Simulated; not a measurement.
## What a tighter setting buys: basis.ecutwfc, SnAs3 (P1, 4 atoms in the cell)

```xyz
4
Lattice="-1.9814 1.9814 5.6615 1.9814 -1.9814 5.6615 1.9814 1.9814 -5.6615" Properties=species:S:1:pos:R:3 pbc="T T T"
Sn     0.0115     0.0046     0.0046
As    -0.0186     1.9823     2.8157
As     2.0003     0.0076     2.8412
As    -0.0118    -0.0132     5.6615
```

Method of the run: PBEsol, default PAW files made with PBE (plane waves).

Base settings: basis.ecutwfc = 30.9 Ry; kpoints.mp_grid.grid = 6 6 8; hamiltonian.xc = pbesol; hamiltonian.pseudopotentials = {kind: paw} (the program's default PAW files); scf.occupations.method = cold; scf.occupations.width = 0.02 Ry.

Misses are taken against the tightest run, 61.7 Ry, which need not be fully converged itself. The energy is the free energy per atom.

The count of work is k-points × plane waves × bands × iterations; it is no time, and leaves out set-up, grids and terms that scale otherwise. Core times come from one kind of shared machine and are given to one figure; runs under 30 s give none.

The program's pressure holds its estimate of the finite-basis (Pulay) stress, which hides part of the cutoff error; the uncorrected pressure shows it.

The starting cell comes from a database of computed structures (which also holds hypothetical and non-ambient phases and stackings), without a prior relaxation at this level. Its atoms were displaced at random from the sites of space group no. 139. In the base run, with a pressure of about -3 GPa the cell is away from its equilibrium volume at this level. The program's pressure includes its estimate of the finite-basis (Pulay) stress.

The runs (basis.ecutwfc): 12.5 Ry | 15.4 Ry | 18.4 Ry | 21.7 Ry | 24.6 Ry | 27.9 Ry | 30.9 Ry | 35.6 Ry | 40.1 Ry | 46.3 Ry | 54 Ry | 61.7 Ry.

Which is the coarsest setting among those run that, with all tighter ones, holds the energy within 10 meV/atom of the reference, and what does it save?

24.6 Ry, off by 9.2 meV/atom; it needs 0.26 of the reference's count of work and about 0.4 of the reference's time.

Which is the coarsest setting among those run that, with all tighter ones, holds the energy within 5 meV/atom of the reference, and what does it save?

27.9 Ry, off by 2.0 meV/atom; it needs 0.30 of the reference's count of work and about 0.4 of the reference's time.

```csv
basis.ecutwfc,energy less reference (meV/atom),pressure less reference (GPa),largest difference in the force on any atom (eV/Å),uncorrected pressure less reference (GPa),count of work / reference,core time / reference (rough)
12.5 Ry,13558.33,5.05,0.208,-381.00,0.11,–
15.4 Ry,3311.34,0.37,0.033,-126.36,0.14,–
18.4 Ry,627.38,-0.01,0.016,-33.29,0.17,–
21.7 Ry,72.75,0.24,0.001,-5.09,0.21,–
24.6 Ry,9.20,0.05,0.002,-0.65,0.26,0.4
27.9 Ry,1.99,0.02,0.000,-0.05,0.30,0.4
30.9 Ry,1.05,0.01,0.000,-0.02,0.36,0.7
35.6 Ry,0.38,0.00,0.000,-0.01,0.44,0.7
40.1 Ry,0.17,0.00,0.000,0.00,0.52,0.7
46.3 Ry,0.05,0.00,0.000,0.00,0.65,0.5
54 Ry,0.01,0.00,0.000,0.00,0.84,0.6
61.7 Ry,0.00,0.00,0.000,0.00,1.0,1
```

Keys are those of the program.
